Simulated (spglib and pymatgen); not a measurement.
Consider the following.

```xyz
22
Lattice="-5.1322 5.1322 5.1322 5.1322 -5.1322 5.1322 5.1322 5.1322 -5.1322" Properties=species:S:1:pos:R:3 pbc="T T T"
Zr     0.0000     7.7837     0.0000
Zr     0.0000     2.4808     0.0000
Zr     2.4808     0.0000     0.0000
Zr     7.7837     0.0000     0.0000
Zr     0.0000     0.0000     7.7837
Zr     0.0000     0.0000     2.4808
Ni     0.0000     0.0000     0.0000
Cl     5.1322     2.5893     2.5893
Cl     0.0000     2.5429     2.5429
Cl    -2.5893     5.1322     2.5893
Cl     2.5893     5.1322    -2.5893
Cl     5.1322    -2.5893     2.5893
Cl     5.1322     2.5893    -2.5893
Cl     2.5893     5.1322     2.5893
Cl     2.5429     0.0000     2.5429
Cl     2.5893    -2.5893     5.1322
Cl    -2.5893     2.5893     5.1322
Cl     2.5893     2.5893     5.1322
Cl     2.5429     2.5429     0.0000
Cl     0.0000     0.0000     5.1322
Cl     5.1322     0.0000     0.0000
Cl     0.0000     5.1322     0.0000
```

Task: What is the symmetry of this crystal? Give space group, standard cell and sites.

Result: Cubic, point group m-3m, Pearson symbol cI44; the primitive cell holds 22 atoms. Sites, in one of the equivalent choices of origin:

Space group Im-3m (No. 229); a = b = c = 10.2645 Å, α = β = γ = 90.00°

```csv
atom,site,symmetry,x,y,z
Zr,12e,4m.m,0.0000,0.0000,0.2417
Ni,2a,m-3m,0.0000,0.0000,0.0000
Cl,24h,m.m2,0.0000,0.2477,0.2477
Cl,6b,4/mm.m,0.0000,0.0000,0.5000
```

Structure: Materials Project mp-653981, relaxed with DFT. Worked out with spglib and pymatgen to 0.01 Å.
